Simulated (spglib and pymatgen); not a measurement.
Space group Pbam (No. 55); a = 10.082 Å, b = 19.296 Å, c = 3.682 Å, α = β = γ = 90.00°

```
atom  site  symmetry       x       y       z
----  ----  --------  ------  ------  ------
K       4g       ..m  0.3070  0.3041  0.0000
Si      4h       ..m  0.4070  0.0358  0.5000
Si      4g       ..m  0.1118  0.0148  0.0000
Si      4g       ..m  0.1735  0.1317  0.0000
As      4h       ..m  0.1018  0.1964  0.5000
As      4h       ..m  0.2818  0.4593  0.5000
As      4g       ..m  0.4121  0.1137  0.0000
```

Problem. Generate every atomic position in the conventional cell.

Solution. 28 atoms, in fractional coordinates:

```csv
atom,x,y,z
K,0.1930,0.8041,0.0000
K,0.3070,0.3041,0.0000
K,0.6930,0.6959,0.0000
K,0.8070,0.1959,0.0000
Si,0.0930,0.5358,0.5000
Si,0.4070,0.0358,0.5000
Si,0.5930,0.9642,0.5000
Si,0.9070,0.4642,0.5000
Si,0.1118,0.0148,0.0000
Si,0.3882,0.5148,0.0000
Si,0.6118,0.4852,0.0000
Si,0.8882,0.9852,0.0000
Si,0.1735,0.1317,0.0000
Si,0.3265,0.6317,0.0000
Si,0.6735,0.3683,0.0000
Si,0.8265,0.8683,0.0000
As,0.1018,0.1964,0.5000
As,0.3982,0.6964,0.5000
As,0.6018,0.3036,0.5000
As,0.8982,0.8036,0.5000
As,0.2182,0.9593,0.5000
As,0.2818,0.4593,0.5000
As,0.7182,0.5407,0.5000
As,0.7818,0.0407,0.5000
As,0.0879,0.6137,0.0000
As,0.4121,0.1137,0.0000
As,0.5879,0.8863,0.0000
As,0.9121,0.3863,0.0000
```

Structure: Materials Project mp-1211981, relaxed with DFT. (spglib and pymatgen; tolerance 0.01 Å.)
